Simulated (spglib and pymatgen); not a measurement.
## YAlPd: a form to analyse

Space group Pnma (No. 62); a = 6.959 Å, b = 4.457 Å, c = 7.672 Å, α = 90.00°, β = 90.00°, γ = 90.00°

```
atom  site  symmetry       x       y       z
----  ----  --------  ------  ------  ------
Y       4c       .m.  0.0284  0.2500  0.3172
Al      4c       .m.  0.1487  0.2500  0.9344
Pd      4c       .m.  0.2222  0.7500  0.1136
```

Problem. Which lines does a powder of this crystal give with Mo Kα radiation (λ = 0.71073 Å)?

Solution. Simulated powder pattern, Mo Kα, λ = 0.71073 Å (kinematic, ideal powder, no thermal factors, no anomalous dispersion; the 30 strongest lines at most, above 1 %, up to 2θ = 45°):

```
2θ (°)  d (Å)  I/Imax (%)    hkl
------  -----  ----------  -----
12.10   3.371          42  (111)
12.14   3.360          28  (102)
12.88   3.169         7.1  (201)
15.22   2.683          48  (112)
15.82   2.583         100  (211)
15.85   2.577          13  (202)
17.03   2.400          12  (103)
18.35   2.228          40  (020)
18.42   2.221          14  (301)
18.44   2.218          32  (013)
19.36   2.113          17  (113)
20.60   1.987         8.2  (311)
20.63   1.985          20  (302)
21.35   1.918         6.9  (004)
21.90   1.870         8.6  (213)
22.07   1.857          11  (122)
23.87   1.718         6.6  (303)
24.02   1.708         6.5  (114)
24.34   1.686         8.0  (222)
25.14   1.633         8.1  (123)
25.33   1.621         7.9  (410)
26.12   1.573          10  (321)
27.74   1.482          16  (322)
29.34   1.403          11  (314)
30.28   1.361         6.4  (323)
30.32   1.359         6.6  (132)
30.64   1.345          15  (231)
31.50   1.309         6.9  (511)
32.89   1.255         8.2  (512)
33.58   1.230         8.3  (315)
```

Coordinates from mp-1095464 of the Materials Project (computed, not measured). (spglib and pymatgen; tolerance 0.01 Å.)
